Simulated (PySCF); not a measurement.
Gas-phase reaction: 3 Ga(CH₃)₃.NH₃ + C₆H₅ (phenyl) → 3 Ga(CH₃)₃ + 3 NH₂ + 2 C₃H₄ (allene)

Energies from PySCF, thermal terms from the rigid-rotor harmonic-oscillator model, ideal gas at 1 bar. † marks an energy on the PBE0/def2-TZVP geometry and frequencies; other levels use their own. 6-31G* has spherical d functions here. Open shells (unrestricted): C₆H₅ (phenyl) (multiplicity 2), NH₂ (multiplicity 2); the rest are closed-shell singlets. B3LYP is the form with VWN-RPA correlation. Ga: all electrons, no relativistic terms. Adducts (Ga(CH₃)₃.NH₃) have no counterpoise correction, and HF, PBE, BLYP, B3LYP and PBE0 lack dispersion.

```csv
level,"ΔH°(298 K), kJ"
B3LYP/6-31G*,860
M06-2X/def2-TZVP†,954
PBE/def2-SVP,[?]
PBE/def2-TZVP†,[?]
PBE0/def2-SVP†,[?]
PBE0/def2-TZVP,911
r2SCAN/def2-TZVP†,[?]
ωB97X-V/def2-TZVP†,932
```

Question: What belongs in the gaps?

Answer: 
- PBE/def2-SVP, ΔH°(298 K), kJ: 981
- PBE/def2-TZVP†, ΔH°(298 K), kJ: 895
- PBE0/def2-SVP†, ΔH°(298 K), kJ: 991
- r2SCAN/def2-TZVP†, ΔH°(298 K), kJ: 913
